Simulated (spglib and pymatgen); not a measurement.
Sr₅(SnAs₃)₂: a form to analyse

```cif
data_As12Sn4Sr10
_chemical_formula_sum 'Sr10 Sn4 As12'
_space_group_name_H-M_alt 'Pbam'
_space_group_IT_number 55
_space_group_name_Hall '-P 2 2ab'
_cell_length_a 12.56740
_cell_length_b 14.19535
_cell_length_c 4.27472
_cell_angle_alpha 90.000
_cell_angle_beta 90.000
_cell_angle_gamma 90.000
loop_
_atom_site_label
_atom_site_type_symbol
_atom_site_symmetry_multiplicity
_atom_site_Wyckoff_symbol
_atom_site_fract_x
_atom_site_fract_y
_atom_site_fract_z
_atom_site_occupancy
Sr1 Sr 4 g 0.12092 0.24257 0.00000 1
Sr2 Sr 4 g 0.36962 0.06805 0.00000 1
Sr3 Sr 2 a 0.00000 0.00000 0.00000 1
Sn1 Sn 4 h 0.28598 0.39592 0.50000 1
As1 As 4 h 0.07826 0.39841 0.50000 1
As2 As 4 h 0.16962 0.07731 0.50000 1
As3 As 4 g 0.36786 0.30445 0.00000 1
```

Q: List the strongest reflections for Co Kα radiation (λ = 1.79026 Å).

A: Simulated powder pattern, Co Kα, λ = 1.79026 Å (kinematic, ideal powder, no thermal factors, no anomalous dispersion; the 30 strongest lines at most, above 1 %, up to 2θ = 90°):

```json
[
 {"2θ (°)": "16.38", "d (Å)": "6.284", "I/Imax (%)": "17", "hkl": "(200)"},
 {"2θ (°)": "16.66", "d (Å)": "6.180", "I/Imax (%)": "35", "hkl": "(120)"},
 {"2θ (°)": "28.30", "d (Å)": "3.662", "I/Imax (%)": "40", "hkl": "(021)"},
 {"2θ (°)": "29.34", "d (Å)": "3.534", "I/Imax (%)": "35", "hkl": "(201)"},
 {"2θ (°)": "29.50", "d (Å)": "3.516", "I/Imax (%)": "41", "hkl": "(121)"},
 {"2θ (°)": "32.87", "d (Å)": "3.164", "I/Imax (%)": "17", "hkl": "(221)"},
 {"2θ (°)": "33.11", "d (Å)": "3.142", "I/Imax (%)": "25", "hkl": "(400)"},
 {"2θ (°)": "33.16", "d (Å)": "3.137", "I/Imax (%)": "28", "hkl": "(330)"},
 {"2θ (°)": "33.68", "d (Å)": "3.090", "I/Imax (%)": "18", "hkl": "(240)"},
 {"2θ (°)": "35.61", "d (Å)": "2.928", "I/Imax (%)": "100", "hkl": "(311)"},
 {"2θ (°)": "36.31", "d (Å)": "2.873", "I/Imax (%)": "16", "hkl": "(420)"},
 {"2θ (°)": "36.86", "d (Å)": "2.832", "I/Imax (%)": "86", "hkl": "(231)"},
 {"2θ (°)": "37.72", "d (Å)": "2.769", "I/Imax (%)": "22", "hkl": "(150)"},
 {"2θ (°)": "38.27", "d (Å)": "2.731", "I/Imax (%)": "95", "hkl": "(041)"},
 {"2θ (°)": "39.20", "d (Å)": "2.668", "I/Imax (%)": "25", "hkl": "(141)"},
 {"2θ (°)": "41.41", "d (Å)": "2.532", "I/Imax (%)": "33", "hkl": "(401)"},
 {"2θ (°)": "42.41", "d (Å)": "2.475", "I/Imax (%)": "40", "hkl": "(510)"},
 {"2θ (°)": "44.10", "d (Å)": "2.384", "I/Imax (%)": "24", "hkl": "(421)"},
 {"2θ (°)": "44.40", "d (Å)": "2.369", "I/Imax (%)": "16", "hkl": "(520)"},
 {"2θ (°)": "44.46", "d (Å)": "2.366", "I/Imax (%)": "26", "hkl": "(060)"},
 {"2θ (°)": "45.30", "d (Å)": "2.324", "I/Imax (%)": "18", "hkl": "(151)"},
 {"2θ (°)": "49.52", "d (Å)": "2.137", "I/Imax (%)": "69", "hkl": "(002)"},
 {"2θ (°)": "51.53", "d (Å)": "2.059", "I/Imax (%)": "32", "hkl": "(351)"},
 {"2θ (°)": "51.75", "d (Å)": "2.051", "I/Imax (%)": "21", "hkl": "(540)"},
 {"2θ (°)": "54.05", "d (Å)": "1.970", "I/Imax (%)": "17", "hkl": "(531)"},
 {"2θ (°)": "56.80", "d (Å)": "1.882", "I/Imax (%)": "16", "hkl": "(550)"},
 {"2θ (°)": "61.61", "d (Å)": "1.748", "I/Imax (%)": "21", "hkl": "(631)"},
 {"2θ (°)": "67.19", "d (Å)": "1.618", "I/Imax (%)": "21", "hkl": "(512)"},
 {"2θ (°)": "74.76", "d (Å)": "1.475", "I/Imax (%)": "22", "hkl": "(801)"},
 {"2θ (°)": "76.85", "d (Å)": "1.440", "I/Imax (%)": "20", "hkl": "(291)"}
]
```

The structure is the DFT-relaxed one (GGA, GGA+U or r2SCAN) of Materials Project entry mp-1194401. Analysis: spglib and pymatgen, 0.01 Å.
